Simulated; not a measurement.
**Stack of Ti2NOS MXene under W2NO2 MXene, shifted by a third of the diagonal in a perpendicular field**

Wanted: the out-of-plane response of the stack of Ti2NOS MXene under W2NO2 MXene, shifted by a third of the diagonal. A positive field points along +c.

Main program and level: unnamed code; plane-wave DFT, PBE-D3(BJ), built-in PAW.

Most raw output is cut from this account.

## (1) Starting point

The cell holds 10 atoms: 1 S, 2 Ti, 2 N, 3 O and 2 W. Cell: a = 3.041 Å, b = 3.041 Å, c = 30.983 Å, α = 90.0°, β = 90.0°, γ = 120.0°. Regions: layer 1: Ti2NOS MXene, 5 atoms (1 S, 2 Ti, 1 N and 1 O); layer 2: W2NO2 MXene, 5 atoms (2 O, 2 W and 1 N). Vacuum lies along c.

## (2) Relaxation

The starting cell is a guess, so the in-plane lattice and the atoms are relaxed first, with the slab cut off from its images along the normal. The program lengthens the vector along the normal by itself, so c and the volume that it reports differ from the typed ones.

input.yaml

```yaml
crystal:
  lattice:
    - [3.041324, 0.0, 0.0]
    - [-1.520662, 2.6338638451, 0.0]
    - [0.0, 0.0, 30.9826598051]
  atoms:
    - { symbol: S, position: [0.3333333333, 0.6666666667, 0.2904850667] }
    - { symbol: Ti, position: [0.6666666667, 0.3333333333, 0.3476998439] }
    - { symbol: "N", position: [0.0, 0.0, 0.3862717457] }
    - { symbol: Ti, position: [0.3333333333, 0.6666666667, 0.4248436475] }
    - { symbol: O, position: [0.6666666667, 0.3333333333, 0.4623762726] }
    - { symbol: O, position: [0.6666666667, 0.3333333333, 0.5559770164] }
    - { symbol: W, position: [0.0, 0.0, 0.5938535511] }
    - { symbol: "N", position: [0.3333333333, 0.6666666667, 0.6327459748] }
    - { symbol: W, position: [0.6666666667, 0.3333333333, 0.6716383986] }
    - { symbol: O, position: [0.0, 0.0, 0.7095149333] }
  periodic: [true, true, false]
kpoints:
  mp_grid: { grid: [12, 12, 1] }
hamiltonian:
  xc: pbe
  dispersion: d3bj
scf:
  occupations: { method: fermi_dirac, width: 0.05 }
  convergence: { dr2_threshold: 1.0e-09 }
relax:
  f_tol: 0.004
  max_steps: 90
  cell: {}
output:
  write_potential: true
  write_density: true
  volumetric_format: npy
```

Started as:

```
dft run input.yaml --threads 4 --pin off --max-ram 6144MiB --backend cpu --events-out ev --progress --plain --runs-dir out
```

Run time: 3.7 min. Hardware: 4 threads of Arm Neoverse V2, shared host; peak memory 1.1 GiB; 15 min of CPU time.

This run has no spin polarisation, although Ti can carry a moment.

The steps of the relaxation:

```
step  energy less that of the first step (eV)  largest force component (eV/Å)  volume (Å³)
   1                                   0.0000                          3.0448       398.64
   2                                  -0.6356                          1.0782       401.74
   3                                  -0.9658                          1.4687       410.38
   4                                  -0.5921                          4.2531       423.04
   5                                  -1.0524                          0.2811       423.83
   6                                  -1.0730                          0.2636       418.18
   7                                  -1.0844                          0.0448       418.56
   8                                  -1.0841                          0.0169       419.28
   9                                  -1.0842                          0.0111       419.23
  10                                  -1.0842                          0.0078       419.21
  11                                  -1.0842                          0.0008       419.21
 12*                                  -1.1088                          0.0017       419.21
  13                                  -1.1084                          0.0060       419.87
  14                                  -1.1084                          0.0005       419.88
 15*                                  -1.1091                          0.0004       419.88
```

Relaxation steps marked * repeat the geometry before them on a plane-wave basis chosen anew for their cell, so energy and pressure can jump there. Relaxation step 4 was tried and not accepted.

Forces are held to the 6 operations that the run works with; a distortion that breaks them can't arise in this run.

```
cell as run  before  after  change
      a (Å)   3.041  3.121  +2.6 %
      b (Å)   3.041  3.121  +2.6 %
```

The atoms that moved most (Å, along periodic axes as changes of fractional coordinates times the final cell, across vacuum about the mean position):

```
atom     dx     dy      dz  length
 O10  0.000  0.000  -0.506   0.506
  S1  0.000  0.000   0.472   0.472
  W9  0.000  0.000  -0.404   0.404
 Ti4  0.000  0.000   0.277   0.277
 Ti2  0.000  0.000   0.247   0.247
  N8  0.000  0.000  -0.245   0.245
  N3  0.000  0.000   0.240   0.240
  W7  0.000  0.000  -0.090   0.090
```

Numbers from this step:

| Item | Value |
| --- | --- |
| energy at zero smearing | -29150.5212 eV |

The lattice constant a goes from 3.041 to 3.121 Å.

## (3) Single point, field 0

A sawtooth potential applies the field, turning back in the middle of the vacuum. With the dipole correction the typed value is the field outside the slab. The induced dipole is small, so the SCF threshold is tight.

The cell differs from the one that the last finished run ended in (c 49.765 → 30.005 Å).

input.yaml

```yaml
crystal:
  lattice:
    - [3.1212794959, 0.0, 0.0]
    - [-1.560639748, 2.7031073358, 0.0]
    - [0.0, 0.0, 30.0047300556]
  atoms:
    - { symbol: S, position: [0.3333333333, 0.6666666667, 0.2999527069] }
    - { symbol: Ti, position: [0.6666666667, 0.3333333333, 0.3515526811] }
    - { symbol: "N", position: [0.0, 0.0, 0.3911256335] }
    - { symbol: Ti, position: [0.3333333333, 0.6666666667, 0.4321941679] }
    - { symbol: O, position: [0.6666666667, 0.3333333333, 0.4614071664] }
    - { symbol: O, position: [0.6666666667, 0.3333333333, 0.5590092761] }
    - { symbol: W, position: [0.0, 0.0, 0.5944857235] }
    - { symbol: "N", position: [0.3333333333, 0.6666666667, 0.629463907] }
    - { symbol: W, position: [0.6666666667, 0.3333333333, 0.6643489448] }
    - { symbol: O, position: [0.0, 0.0, 0.7000472931] }
kpoints:
  mp_grid: { grid: [18, 18, 1] }
  band_path:
    path: [[0, 0, 0], [0.5, 0, 0], [0.33333333, 0.33333333, 0], [0, 0, 0]]
    npoints: 16
hamiltonian:
  xc: pbe
  dispersion: d3bj
scf:
  occupations: { method: fermi_dirac, width: 0.05 }
  convergence: { dr2_threshold: 1.0e-10 }
efield:
  axis: 3
  dipole_correction: true
  ramp_position: 0.97
  ramp_width: 0.06
  amplitude: 0
output:
  dos: { projected: true, e_range: [-6, 5] }
  bader: true
  write_potential: true
  write_density: true
  volumetric_format: npy
  elf: true
```

The job ended after 51 s (4 threads; peak memory 0.98 GiB).

This step gave:

| Quantity | Value |
| --- | --- |
| energy at zero smearing | -29150.5237 eV |
| work function, upper face | 5.447 eV |
| work function, lower face | 5.691 eV |
| dipole along the normal | 0.01136 e·Å |
| step between the vacuum levels | -0.2436 eV |

Running mean over a fixed 2.6 Å (it still follows the layers) of the planar mean; the ramp of the sawtooth is left out. The electron's electrostatic potential energy less the Fermi level by z:

```
z (Å)  electron's electrostatic potential energy less the Fermi level (eV)
    4                                                                 5.69
    5                                                                 5.69
    6                                                                 5.66
    7                                                                 4.95
    8                                                                0.432
    9                                                                -4.44
   10                                                                -8.52
   11                                                                -8.93
   12                                                                -9.66
   13                                                                -9.29
   14                                                                -4.51
   15                                                                 1.51
   16                                                               -0.609
   17                                                                -9.44
   18                                                                -15.2
   19                                                                -17.1
   20                                                                -14.3
   21                                                                -7.44
   22                                                                 1.23
   23                                                                 5.21
   24                                                                 5.44
   25                                                                 5.45
   26                                                                 5.45
```

The density of states has structure finer than the step of the table below, so its rows give means over 0.2 eV, whole bins alone (the curve runs from -6 to 1.97 eV). Peaks (eV: height): -5.67: 16.4, -4.81: 22.5, -3.90: 29.0, -2.39: 14.8, 1.28: 23.8, 1.55: 15.7, 1.86: 16.1.

Density of states against energy, zero at the Fermi level; means over each step:

```
energy (eV)  density of states (states/eV a cell)
       -5.8                                  4.15
       -5.6                                  13.6
       -5.4                                  7.84
       -5.2                                  10.2
       -5.0                                  10.0
       -4.8                                  9.35
       -4.6                                  4.56
       -4.4                                  5.93
       -4.2                                  5.83
       -4.0                                  7.19
       -3.8                                  7.97
       -3.6                                  4.74
       -3.4                                  4.84
       -3.2                                  2.93
       -3.0                                  1.00
       -2.8                                  1.79
       -2.6                                  5.57
       -2.4                                  6.97
       -2.2                                  2.76
       -2.0                                  3.61
       -1.8                                  2.66
       -1.6                                  2.58
       -1.4                                  3.28
       -1.2                                  2.90
       -1.0                                  2.90
       -0.8                                  2.10
       -0.6                                  2.63
       -0.4                                  3.04
       -0.2                                  3.91
        0.0                                  4.93
        0.2                                  5.78
        0.4                                  1.64
        0.6                                  2.21
        0.8                                  3.60
        1.0                                  4.81
        1.2                                  10.6
        1.4                                  11.5
        1.6                                  11.5
        1.8                                  11.6
```

Projected DOS per atom over height of the atomic layer and energy from the Fermi level. Layers: S Ti N Ti O O W N W O from below.

Ten even steps from '_' (0.00 states/eV) to '@' (3.95 states/eV), each cell a mean:
```
__--__--____##__##__
__==..@@____**..**__
__--__%%____::__::__
__::__==____________
______::____..______
__::__--____::__::__
__..__..____..__..__
____________..__..__
..__________..__..__
::..________________
::__________________
==__________..__..__
==..______..::__::..
..__________________
::....__::__________
....::__==__________
::..--__==::__..__::
::....__--::______::
....::..--::__..__::
....--::====......==
____--::==++..__..++
____::..::--..__..::
```
Columns: height of the atomic layer (Å) from 9 to 21.0 (not evenly spaced); rows upwards: energy from the Fermi level (eV) from -5.96 to 1.96.

Electronic bands along the path, in eV, zero at the Fermi level:

```
  point  band 40  band 41  band 42  band 43  band 44  band 45  band 46  band 47
      Γ    -2.12    -0.95    -0.23    -0.23     0.02     0.02     0.59     0.88
halfway    -1.97    -1.19    -1.18    -0.35    -0.29     0.88     1.22     1.23
      M    -2.38    -1.41    -0.59    -0.01     0.14     1.08     1.34     1.36
halfway    -2.33    -2.11    -0.42    -0.34     0.15     1.05     1.24     1.56
      K    -2.68    -1.18    -1.16    -0.93     0.67     0.74     1.45     1.79
halfway    -2.26    -1.70    -1.49     0.12     0.18     0.60     1.46     1.50
      Γ    -2.12    -0.95    -0.23    -0.23     0.02     0.02     0.59     0.88
```

ELF in the ca plane at fractional y = 0.333, with atoms of Ti and O and W within 0.2 Å of it. It is the smooth field of the valence electrons, not physical close to the nuclei.

Ten even steps from '0' (0.00) to '9' (0.84), each cell a mean:
```
00000012466523541332126897301588842133246522
00000000122136565111269899602898883223576762
00000000011145146111378479602996584223661583
00000000123236674111269899502899883123477762
00000013567632331342125887300478731234245422
00000146899863114763111222000122223235421235
00000257999974236873221000000000134325532257
00000136889862114663111233100123223224421235
```
Columns run along c (16.0 Å, from fractional 0.18 to 0.71 of the cell), rows up along a (3.1 Å). Atoms in or near the plane, at fractional coordinates: Ti at (0.35, 0.67), O at (0.46, 0.67), O at (0.56, 0.67), W at (0.66, 0.67).

Electrostatic potential energy in the ca plane at fractional y = 0.333, with atoms of Ti and O and W within 0.2 Å of it. With pseudopotentials it is smooth inside the atoms' cores, unlike the true potential.

Ten even steps from '0' (-35 eV) to '9' (9 eV), each cell a mean:
```
99999999999999998875335788877779999997677777
99999999999999999861002688884005999950048887
99999999999999999850001588882003999930028886
99999999999999999862002688885116999961158887
99999999999999998875446788777789999998777777
99999999999999987788778887656789999998764467
99999999999999976788888887655789999998753357
99999999999999987788778887766889999998764567
```
Columns run along c (16.0 Å, from fractional 0.10 to 0.64 of the cell; values clipped at the 3rd and 97th percentile), rows up along a (3.1 Å). Atoms in or near the plane, at fractional coordinates: Ti at (0.35, 0.67), O at (0.46, 0.67), O at (0.56, 0.67).

Valence density in the ca plane at fractional y = 0.333, with atoms of Ti and O and W within 0.2 Å of it. It is the smooth field of the valence electrons, not physical close to the nuclei.

Ten steps, logarithmic in the rise over the least value, from '0' (0.00 × 1e0 e/Å³) to '9' (9.38 × 1e0 e/Å³), each cell a mean:
```
33456432222455320013454333345664321000000000
23799742123588631125886422357887310000000000
24799842123699741136997422368887410000000000
23689732223577631125776422357886310000000000
33355432222344310012444333345654321000000000
43322333333322100001223444443333321000000000
43322334434321000000123554443333332000000000
43322333333332100001233444443333321000000000
```
Columns run along c (16.0 Å, from fractional 0.31 to 0.84 of the cell), rows up along a (3.1 Å). Atoms in or near the plane, at fractional coordinates: Ti at (0.35, 0.67), O at (0.46, 0.67), O at (0.56, 0.67), W at (0.66, 0.67).

The work function of the upper face is 5.45 eV.

## (4) Atoms held, field 0.1 V/Å

Edit input.yaml of step 3 so:

```diff
@@ -32,6 +32,4 @@
   ramp_width: 0.06
-  amplitude: 0
+  amplitude: 0.1
 output:
-  dos: { projected: true, e_range: [-6, 5] }
-  bader: true
   write_potential: true
@@ -39,2 +37 @@
   volumetric_format: npy
-  elf: true
```

Wall time 31 s (4 threads); peak memory 0.93 GiB.

The dipole is 0.0741 e·Å, 0.0628 e·Å from its value without field.

## (5) Single point, field -0.1 V/Å

Edit input.yaml of step 4 so:

```diff
@@ -32,3 +32,3 @@
   ramp_width: 0.06
-  amplitude: 0.1
+  amplitude: -0.1
 output:
```

It took 31 s on 4 threads; peak memory 0.93 GiB; 2.1 min of CPU time.

The dipole is -0.0514 e·Å, -0.0628 e·Å from its value without field.

## (6) Single point, field 0.5 V/Å

Edit input.yaml of step 5 so:

```diff
@@ -32,3 +32,3 @@
   ramp_width: 0.06
-  amplitude: -0.1
+  amplitude: 0.5
 output:
```

Run time: 32 s. Hardware: 4 threads; peak memory 0.93 GiB.

The dipole is 0.325 e·Å, 0.314 e·Å from its value without field.

## (7) Single point, field -0.3 V/Å

Edit input.yaml of step 6 so:

```diff
@@ -32,4 +32,6 @@
   ramp_width: 0.06
-  amplitude: 0.5
+  amplitude: -0.3
 output:
+  dos: { projected: true, e_range: [-6, 5] }
+  bader: true
   write_potential: true
@@ -37 +39,2 @@
   volumetric_format: npy
+  elf: true
```

Wall time 53 s (4 threads); peak memory 0.96 GiB.

The dipole is -0.177 e·Å, -0.188 e·Å from its value without field.

## (8) Response, atoms held

This step: plane-wave DFT, PBE-D3(BJ), built-in PAW; response to a field along the normal, atoms held.

The dipoles give the slope, and the difference of two potentials shows where the field is screened.

This step gave:

```
equivalent conductor thickness p/(ε₀AE) : 13.46 Å
distance between the outer atoms        : 12.00 Å
```

Dipole of the cell against applied field:

```
applied field (V/Å)  dipole of the cell (e·Å)
             -0.300                    -0.177
             -0.100                   -0.0514
              0.000                    0.0114
              0.100                    0.0741
              0.500                     0.325
```

Local field over the applied field, running mean. From the potentials at -0.1 and 0.1 V/Å; running mean over 2.5 Å. Local field over applied field against z:

z (Å), local field over applied field and a bar from the least value:
```
        5      0.997 ##############################
        6      0.975 #############################
        7      0.828 #########################
        8      0.493 ###############
        9      0.157 #####
       10      0.034 #
       11      0.024 #
       12      0.016 #
       13      0.003 
       14      0.002 
       15      0.003 
       16      0.000 
       17     -0.004 
       18     -0.007 
       19      0.014 #
       20      0.089 ###
       21      0.330 ##########
       22      0.672 ####################
       23      0.926 ############################
       24      0.993 ##############################
       25      0.999 ##############################
```

(Continued in part 2 of 2.)

[Logs are printed without paths, hosts, clocks, repeated set-up lines and the standing remarks that a program may print on its own settings, such as how far it seeks lower states.]

[Hosts, paths, dates, database ids (printed as entryN), source tags and the programs' standing remarks are cut or masked in the printed files.]

[Maps of the electrostatic potential energy from the program leave out the sawtooth potential of an applied field or a dipole correction, so their vacuum need not be flat; planar profiles and work functions include it.]

[The density of states shown here was stored with 400 of the rows of the run's finer table, so its peaks can read low, often by over a quarter, or be missed, and its means over a window can be off by a tenth or more.]
